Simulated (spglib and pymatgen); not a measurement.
Space group Cmcm (No. 63); a = 4.5155 Å, b = 17.3746 Å, c = 11.8187 Å, α = β = γ = 90.00°

```json
[
 {"atom": "Cs", "site": "4c", "symmetry": "m2m", "x": "0.0000", "y": "0.2487", "z": "0.2500"},
 {"atom": "Tm", "site": "4a", "symmetry": "2/m..", "x": "0.0000", "y": "0.0000", "z": "0.0000"},
 {"atom": "Cd", "site": "4c", "symmetry": "m2m", "x": "0.0000", "y": "0.5380", "z": "0.2500"},
 {"atom": "Te", "site": "8f", "symmetry": "m..", "x": "0.0000", "y": "0.6189", "z": "0.0439"},
 {"atom": "Te", "site": "4c", "symmetry": "m2m", "x": "0.0000", "y": "0.0646", "z": "0.7500"}
]
```

All Cd atoms are moved by 0.15 Å along [001], the rest is kept.

Q: Which space group has the crystal after this change?

A: Orthorhombic, point group mm2 (order 4, from 8), Pearson symbol oS24. Sites in one of the equivalent settings:

Space group Cmc2₁ (No. 36); a = 4.5155 Å, b = 17.3746 Å, c = 11.8187 Å, α = 90.00°, β = 90.00°, γ = 90.00°

```tsv
atom	site	symmetry	x	y	z
Cs	4a	m..	0.0000	0.2487	0.2500
Tm	4a	m..	0.0000	0.0000	0.0000
Cd	4a	m..	0.0000	0.5380	0.2627
Te	4a	m..	0.0000	0.6189	0.4561
Te	4a	m..	0.0000	0.6189	0.0439
Te	4a	m..	0.0000	0.0646	0.7500
```

Coordinates from mp-12496 of the Materials Project (computed, not measured). Worked out with spglib and pymatgen to 0.01 Å.
